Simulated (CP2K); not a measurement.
## Short convergence ladders for Au (Fm-3m, 1 atom in the cell)

```xyz
1
Lattice="2.8763 0.0000 0.0000 1.4382 2.4910 0.0000 1.4382 0.8303 2.3485" Properties=species:S:1:pos:R:3 pbc="T T T"
Au     0.0000     0.0000     0.0000
```

Base method: PBEsol, GPW, DZVP-MOLOPT-SR-GTH basis, GTH-PBE potentials (GTH_POTENTIALS) (CP2K).

Base settings: CUTOFF = 500 Ry; REL_CUTOFF = 50 Ry; SMEAR/METHOD = FERMI_DIRAC; ELECTRONIC_TEMPERATURE = 1160.45 K; KPOINTS/SCHEME = MONKHORST-PACK 6 6 6; GAMMA_CENTERED = T; XC_FUNCTIONAL = PBE:PBESOL; Au/BASIS_SET = DZVP-MOLOPT-SR-GTH; Au/POTENTIAL = GTH-PBE-q11; METHOD = GPW.

**Shifted k-point meshes**

In this ladder: GAMMA_CENTERED = default.

| KPOINTS/SCHEME | free energy less the last step's (meV/atom) | pressure (GPa) |
|---|---|---|
| MONKHORST-PACK 2 2 2 | 675.41 | 18.95 |
| MONKHORST-PACK 4 4 4 | 59.83 | 13.17 |
| MONKHORST-PACK 6 6 6 | 12.30 | 11.23 |
| MONKHORST-PACK 8 8 8 | -0.70 | 11.01 |
| MONKHORST-PACK 12 12 12 | 0.00 | 11.21 |

Coarsest KPOINTS/SCHEME that holds the free energy within 2 meV/atom of the last step, with all finer ones: MONKHORST-PACK 8 8 8; the step before is off by 12 meV/atom.

Coarsest KPOINTS/SCHEME that holds the pressure within 0.5 GPa of the last step, with all finer ones: MONKHORST-PACK 6 6 6; the step before is off by 2.0 GPa.

**The k-point mesh at a smearing width of 0.05 eV**

In this ladder: ELECTRONIC_TEMPERATURE = 580.23 K. Moved along: GAMMA_CENTERED.

The second cell is the first with its lattice scaled by 0.98.

```csv
KPOINTS/SCHEME,free energy less the last step's (meV/atom),energy of the compressed cell less the first (meV/atom),pressure (GPa)
MONKHORST-PACK 5 5 5,-107.77,109.65,10.36
MONKHORST-PACK 6 6 6,76.93,126.27,12.61
MONKHORST-PACK 7 7 7,-49.71,114.64,10.94
MONKHORST-PACK 9 9 9,-20.88,115.76,11.09
MONKHORST-PACK 13 13 13,0.00,114.08,10.85
```

Coarsest KPOINTS/SCHEME that holds the free energy within 5 meV/atom: not settled: the last two steps still differ by 21 meV/atom, over half the tolerance, so the ladder does not show it.

Coarsest KPOINTS/SCHEME that holds the energy of the compressed cell less the first within 2 meV/atom: not settled: the last two steps still differ by 1.7 meV/atom, over half the tolerance, so the ladder does not show it.

Coarsest KPOINTS/SCHEME that holds the pressure within 1 GPa of the last step, with all finer ones: MONKHORST-PACK 7 7 7; the step before is off by 1.8 GPa.

On the base run: the starting cell has typed, rounded lattice constants, without a prior relaxation at this level. Its lattice was rescaled by up to half a per cent. Values carry the incompleteness of an atom-centred basis. In the base run, with a pressure of about 13 GPa the cell is away from its equilibrium volume at this level. Without a gap this mesh is coarse (it stands for a supercell whose shortest vector is 17 Å).
